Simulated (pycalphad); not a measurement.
An equivalent pycalphad script:

```python
from pycalphad import Database, equilibrium, calculate, variables as v
import numpy as np
db = Database('COST507.tdb')
comps = ['MG', 'CU', 'AL', 'VA']
phases = ['ALCU_DELTA', 'ALCU_EPSILON', 'ALCU_ETA', 'ALCU_PRIME', 'ALCU_THETA', 'ALCU_ZETA', 'ALMG_BETA', 'ALMG_EPS', 'ALMG_GAMMA', 'BCC_A2', 'CUMG2', 'FCC_A1', 'GAMMA_D83', 'GAMMA_H', 'HCP_A3', 'LAVES_C15', 'LAVES_C36', 'LIQUID', 'QPHASE', 'SPHASE', 'TAU', 'VPHASE']
eq = equilibrium(db, comps, phases, {v.X('CU'): 0.0036, v.X('AL'): 0.0072, v.T: np.arange(1050, 349, -20), v.P: 101325, v.N: 1}, output=['HM', 'SM'])
```

All values are pycalphad results on the COST 507 light-alloy database (1999) (1 atm), not direct measurements. These are 1990s assessments: newer ones move some temperatures and phases. Amounts are mole fractions of atoms. Diffusion is slow at the low end, where real alloys seldom reach equilibrium.

Results at three of the temperatures:

```
T = 970.00 K, P = 101325 Pa, N = 1 mol of atoms
G = -45432 J/mol, H = 27677 J/mol, S = 75.37 J/(mol K)  (SER reference)
chemical potentials (J/mol): Mg -44935, Cu -110484, Al -81243
phase             fraction      x(Mg)      x(Cu)      x(Al)
LIQUID              1.0000     0.9892     0.0036     0.0072
```

```
T = 570.00 K, P = 101325 Pa, N = 1 mol of atoms
G = -21407 J/mol, H = 7041 J/mol, S = 49.91 J/(mol K)  (SER reference)
chemical potentials (J/mol): Mg -21163, Cu -57890, Al -36675
phase             fraction      x(Mg)      x(Cu)      x(Al)
HCP_A3              0.9895     0.9962   4.78e-06     0.0038
LAVES_C36           0.0105     0.3334     0.3410     0.3255
```

```
T = 390.00 K, P = 101325 Pa, N = 1 mol of atoms
G = -13301 J/mol, H = 2126 J/mol, S = 39.56 J/(mol K)  (SER reference)
chemical potentials (J/mol): Mg -13071, Cu -54667, Al -24216
phase             fraction      x(Mg)      x(Cu)      x(Al)
HCP_A3              0.9852     0.9987   3.19e-09     0.0013
QPHASE              0.0081     0.3750     0.1875     0.4375
LAVES_C36           0.0068     0.3333     0.3092     0.3574
```

Changes of the phase set, refined by bisection:

```
T (°C)                    phases above                    phases below
------  ------------------------------  ------------------------------
642.8                           LIQUID                 HCP_A3 + LIQUID
524.2                  HCP_A3 + LIQUID     HCP_A3 + LAVES_C15 + LIQUID
522.7      HCP_A3 + LAVES_C15 + LIQUID              HCP_A3 + LAVES_C15
341.8               HCP_A3 + LAVES_C15  HCP_A3 + LAVES_C15 + LAVES_C36
331.1   HCP_A3 + LAVES_C15 + LAVES_C36              HCP_A3 + LAVES_C36
163.9               HCP_A3 + LAVES_C36     HCP_A3 + LAVES_C36 + QPHASE
```

Database names, with the compositions (at.%) that they take in these runs: LAVES_C15: Cu 39-42 Mg 33 Al 24-28; LAVES_C36: Al 32-36 Cu 31-35 Mg 33; QPHASE: Al 44 Mg 38 Cu 19. HCP_A3 is hcp.
